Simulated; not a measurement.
Consider the energy of the reaction as written. Reaction: 3 Mo (bcc) + 4 Ba (bcc) + 5 O2 (gas) → cell A. A negative value means that the right-hand side lies lower.

Cell A: a slab of composition Ba4Mo3O10, 17 atoms, square cell of 4.04 Å (16.3 Å²), symmetry P4/mmm within 0.02 Å, 12.2 Å thick under 16 Å of vacuum, in-plane vectors held at the given values, so it may be strained; planes from bottom to top: BaO | MoO2 | BaO | MoO2 | BaO | MoO2 | BaO; a model cell; partly filled levels (a metallic host or states in the gap) with PBE; spin state with PBE: run without spin, k-point mesh 7×7×1.
```yaml
crystal:
  lattice:
    - [4.04000, 0.00000, 0.00000]
    - [0.00000, 4.04000, 0.00000]
    - [0.00000, 0.00000, 28.12000]
  atoms:
    - { symbol: Ba, position: [0.00000, 0.00000, 0.28553] }
    - { symbol: O, position: [0.50000, 0.50000, 0.28245] }
    - { symbol: Mo, position: [0.50000, 0.50000, 0.35450] }
    - { symbol: O, position: [0.50000, 0.00000, 0.35431] }
    - { symbol: O, position: [0.00000, 0.50000, 0.35431] }
    - { symbol: Ba, position: [0.00000, 0.00000, 0.42801] }
    - { symbol: O, position: [0.50000, 0.50000, 0.42823] }
    - { symbol: Mo, position: [0.50000, 0.50000, 0.50000] }
    - { symbol: O, position: [0.50000, 0.00000, 0.50000] }
    - { symbol: O, position: [0.00000, 0.50000, 0.50000] }
    - { symbol: Ba, position: [0.00000, 0.00000, 0.57199] }
    - { symbol: O, position: [0.50000, 0.50000, 0.57177] }
    - { symbol: Mo, position: [0.50000, 0.50000, 0.64550] }
    - { symbol: O, position: [0.50000, 0.00000, 0.64569] }
    - { symbol: O, position: [0.00000, 0.50000, 0.64569] }
    - { symbol: Ba, position: [0.00000, 0.00000, 0.71447] }
    - { symbol: O, position: [0.50000, 0.50000, 0.71755] }
```

Reference: Mo (bcc, Im-3m), 1 atom in the cell; spin state with PBE: run without spin, k-point mesh 26×26×26 on the run's own vectors. Conventional cell: a = 3.161 Å, b = 3.161 Å, c = 3.161 Å, α = 90.00°, β = 90.00°, γ = 90.00°.

Reference: Ba (bcc, Im-3m), 1 atom in the cell, k-point mesh 18×18×18 on the run's own vectors. Conventional cell: a = b = c = 5.020 Å, α = β = γ = 90.00°.

Reference: an isolated O2 molecule (triplet) in a box of 11 × 11 × 13 Å.

All numbers come from an electronic-structure code, plane waves with PAW, the program's default PAW set, cutoff 420 eV, 500 eV for r2SCAN. The structures are at rest with PBE, within the held lattices; other levels are single points on them. Neutral cells; Fermi-Dirac smearing of at most 0.10 eV in the solids, energies taken to zero width. The lattices are those relaxed with PBE or held as stated, so at other levels the solids can be strained, which adds to the spread. A dispersion term (D3(BJ), or D4 for r2SCAN) was computed beside these levels and is taken off wherever the name lacks it. No zero-point or thermal terms. The structures are the rest points that the relaxations reached, not proven lowest. The runs are scalar-relativistic, without spin-orbit coupling. No Hubbard U is applied. No correction for cell size. Cell A has symmetry P4/mmm within 0.02 Å and got no random move, so less symmetric positions, which may lie lower, weren't tried.

**Question.** Estimate the value that r2SCAN returns for this input.

**Answer.** -43.91 eV, for 3 Mo (bcc) + 4 Ba (bcc) + 5 O2 (gas) → cell A.

**Question.** List the value at the remaining levels and say how far they part.

**Answer.** 
```json
[
 {"Level": "PBE", "value (eV)": "-40.08", "less r2SCAN": "3.83"}
]
```

The levels shown span 3.83 eV, from r2SCAN (-43.91) to PBE (-40.08).
